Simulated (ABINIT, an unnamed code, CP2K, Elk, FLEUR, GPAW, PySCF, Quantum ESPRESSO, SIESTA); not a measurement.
## One structure in several programs: CaSe (Fm-3m, 2 atoms in the cell)

Self-consistent single point.

```
CELL_PARAMETERS angstrom
      0.00000     3.04004     3.04004
      3.04004     0.00000     3.04004
      3.04004     3.04004     0.00000
ATOMIC_POSITIONS crystal
  Ca 0.00000 0.00000 0.00000
  Se 0.50000 0.50000 0.50000
```

Shared settings, as the unnamed code writes them: kpoints.mp_grid.grid = 6 6 6; scf.occupations.method = fixed. Potentials and cutoffs stand in the table.

```json
[
 {"code": "SIESTA", "model": "LDA PW92, numerical atomic orbitals DZP, PseudoDojo LDA standard norm-conserving potentials (rewritten from UPF to PSML)", "pressure (GPa)": "-0.63", "gap on the mesh (eV)": "2.437", "cutoff": "grid 400 Ry"},
 {"code": "unnamed code", "model": "LDA (PW92), default PAW files made with PBE", "pressure (GPa)": "-6.18", "gap on the mesh (eV)": "2.053", "cutoff": "default"},
 {"code": "GPAW", "model": "LDA (Perdew-Wang 92), GPAW PAW datasets LDA (gpaw-data 1.0.1)", "pressure (GPa)": "-6.01", "gap on the mesh (eV)": "2.067", "cutoff": "550 eV"},
 {"code": "Elk", "model": "LDA (PW92), all-electron FP-LAPW, Elk's shipped species files, APW+lo basis with extra local orbitals", "pressure (GPa)": "–", "gap on the mesh (eV)": "2.086", "cutoff": "rgkmax 8"},
 {"code": "CP2K", "model": "LDA (Pade form), GPW, DZVP-MOLOPT-SR-GTH basis, GTH-PADE potentials (GTH_POTENTIALS)", "pressure (GPa)": "-5.73", "gap on the mesh (eV)": "2.077", "cutoff": "grid 500 Ry"},
 {"code": "ABINIT", "model": "LDA (PW92), norm-conserving pseudopotentials (PseudoDojo nc-sr-04 LDA standard)", "pressure (GPa)": "-6.20", "gap on the mesh (eV)": "2.053", "cutoff": "43 Ha"},
 {"code": "PySCF", "model": "LDA, Gaussian basis gth-dzvp-molopt-sr, GTH pseudopotentials gth-pade, FFT density fitting with multigrid", "pressure (GPa)": "–", "gap on the mesh (eV)": "2.079", "cutoff": "grid 110 Ha"},
 {"code": "FLEUR", "model": "LDA (Perdew-Zunger), all-electron FLAPW (FLEUR), scalar-relativistic valence", "pressure (GPa)": "–", "gap on the mesh (eV)": "2.052", "cutoff": "Kmax 4 1/bohr"},
 {"code": "Quantum ESPRESSO", "model": "LDA (PZ), GBRV 1.5 ultrasoft (LDA) pseudopotentials", "pressure (GPa)": "-6.20", "gap on the mesh (eV)": "2.048", "cutoff": "40 Ry"}
]
```

A dash marks a value that a program does not give, or that is left out as unsure.

Gaps are read on the mesh.

The spread over the programs that give each value: pressure within 5.57 GPa; gap on the mesh within 0.389 eV.

SIESTA, CP2K and PySCF use small atom-centred bases, whose incompleteness enters pressures, forces and empty levels differently from a plane-wave cutoff. Elk and FLEUR treat all electrons, but the usual bases taken here (sphere radii, linearisation, local orbitals, empty states) were not tested for convergence, so the values are no reference for the others. The unnamed code's pressure is given at a fixed set of plane waves, as the other plane-wave codes print theirs. The same LDA comes in different parametrisations, which differ slightly. In the pressure, SIESTA (by 5.56) lies more than 1 GPa from the median of the plane-wave programs. In the gap, SIESTA (by 0.384) lies more than 0.12 eV from the median of the plane-wave programs.

The starting cell comes from a database of computed structures (which also holds hypothetical and non-ambient phases and stackings), without a prior relaxation at this level. Its lattice was rescaled by a random factor within 2.5 % of one.

Keys are those of the unnamed code.
